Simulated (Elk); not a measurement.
Input and output of a self-consistent single point for BPt (P1, 2 atoms in the cell) (Elk).

Method of the run: PBE, all-electron FP-LAPW, Elk's shipped species files, APW+lo basis with extra local orbitals run with Elk.

```yaml
crystal:
  lattice:
    - [0.00000, 2.31592, 2.31592]
    - [2.31592, 0.00000, 2.31592]
    - [2.31592, 2.31592, 0.00000]
  atoms:
    - { symbol: B, position: [0.00495, 0.00290, 0.99157] }
    - { symbol: Pt, position: [0.49505, 0.49710, 0.50843] }
```

Reference input (self-consistent single point, DFT, PBE, all-electron FP-LAPW, Elk's shipped species files, APW+lo basis with extra local orbitals): xctype = 20; rgkmax = 7.5; stype = 3; swidth = 0.00499791 Ha; ngridk = 6 6 6; gmaxvr = 14 1/bohr; nxlo = 2; lorbcnd = true; rmtscf = 0.88; lmaxi = 3. This run's input differs from it in these lines:

```diff
@@ -7,3 +7,3 @@
 rgkmax
-  7.5
+  5.81
```

Log, with long lists cut:

```
│ Self-consistent loop started │
│ Loop number : 1 │
 total energy                :     -18444.5510271
│ Loop number : 2 │
 total energy                :     -18445.9346323
RMS change in Kohn-Sham potential (target) :    3.457091181     (  0.1000000000E-05)
Absolute change in total energy (target)   :    1.383605164     (  0.1000000000E-03)
│ Loop number : 3 │
 total energy                :     -18442.9989025
RMS change in Kohn-Sham potential (target) :    3.315160741     (  0.1000000000E-05)
Absolute change in total energy (target)   :    2.589828450     (  0.1000000000E-03)
│ Loop number : 4 │
   [... lines left out ...]
Absolute change in total energy (target)   :   0.1996661198E-02 (  0.1000000000E-03)
│ Loop number : 14 │
 total energy                :     -18471.6610549
RMS change in Kohn-Sham potential (target) :   0.4957611713E-05 (  0.1000000000E-05)
Absolute change in total energy (target)   :   0.6192767178E-03 (  0.1000000000E-03)
│ Loop number : 15 │
 total energy                :     -18471.6609930
RMS change in Kohn-Sham potential (target) :   0.6411082151E-06 (  0.1000000000E-05)
Absolute change in total energy (target)   :   0.9297059660E-04 (  0.1000000000E-03)
Convergence targets achieved

│ Loop number : 16 │

Energies :
 Fermi                       :     0.355398201466
 total energy                :     -18471.6609889

Density of states at Fermi energy :    27.82839321
 (states/Hartree/unit cell)

Estimated indirect band gap :   0.3546478105E-02
 from k-point    146 to k-point    134
Estimated direct band gap   :   0.5648094644E-02
 at k-point    126

Charges :
 core                        :    50.00000000
 valence                     :    33.00000000
 interstitial                :    3.349299259
 muffin-tins (core leakage)
  species :    1 (B)
   atom    1                 :    3.267704660     (  0.2897976301E-03)
  species :    2 (Pt)
   atom    1                 :    76.38299608     (  0.9090543737E-03)
 total in muffin-tins        :    79.65070074
 total calculated charge     :    82.99350880
 total charge                :    83.00000000
 error                       :   0.6491203651E-02

│ Self-consistent loop stopped │
```

The run converged in 16 iterations. The count includes the last loop, which Elk runs after its targets are met. Against the reference run the free energy rises by 332 meV/atom.

The starting cell was generated: these elements placed on a structure prototype, without a prior relaxation; it need not be a known phase or ordering of this composition. Its atoms were displaced at random. Spin-orbit coupling is off. Spin polarisation is off. Values depend on the basis (sphere radii, cutoffs, local orbitals), which need not be converged. The log's line on a gap gives a spacing of levels on this mesh, which the program prints for metals too.

Cost on one core of a shared machine: roughly 2 min.
